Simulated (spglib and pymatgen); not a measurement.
Space group Pnma (No. 62); a = 15.212 Å, b = 5.454 Å, c = 14.945 Å, α = β = γ = 90.00°

```
atom  site  symmetry       x       y       z
----  ----  --------  ------  ------  ------
Rb      4c       .m.  0.0270  0.2500  0.3719
Rb      4c       .m.  0.2726  0.2500  0.2286
Rb      4c       .m.  0.1861  0.7500  0.4451
Rb      4c       .m.  0.0899  0.2500  0.8206
Rb      4c       .m.  0.0683  0.2500  0.0730
Ge      4c       .m.  0.2240  0.7500  0.0841
P       4c       .m.  0.1380  0.7500  0.2091
P       4c       .m.  0.3395  0.2500  0.4474
P       4c       .m.  0.1266  0.2500  0.5930
```

Problem. Which reflections appear in the electron diffraction pattern down [111]?

Solution. one of each Friedel pair, out to 0.53 1/Å (kinematic intensities, thin crystal, no double diffraction; above 0.5 % of the strongest):

```
hkl      g (1/Å)   d (Å)  I (%)
-------  -------  ------  -----
1 0 -1     0.094  10.661    1.8
0 1 -1     0.195   5.123    0.7
2 -1 -1    0.235   4.249    1.0
1 1 -2     0.236   4.231    2.1
3 0 -3     0.281   3.554     12
3 -1 -2    0.301   3.326     14
2 1 -3     0.302   3.311    100
4 -1 -3    0.378   2.644     11
3 1 -4     0.380   2.634     24
2 -2 0     0.390   2.567    4.0
0 2 -2     0.390   2.562    0.7
5 -1 -4    0.462   2.165    4.5
4 1 -5     0.463   2.158    2.9
5 0 -5     0.469   2.132    8.6
2 2 -4     0.473   2.116     15
5 -2 -3    0.532   1.880    5.7
```

Coordinates from mp-17978 of the Materials Project (computed, not measured). (spglib and pymatgen; tolerance 0.01 Å.)
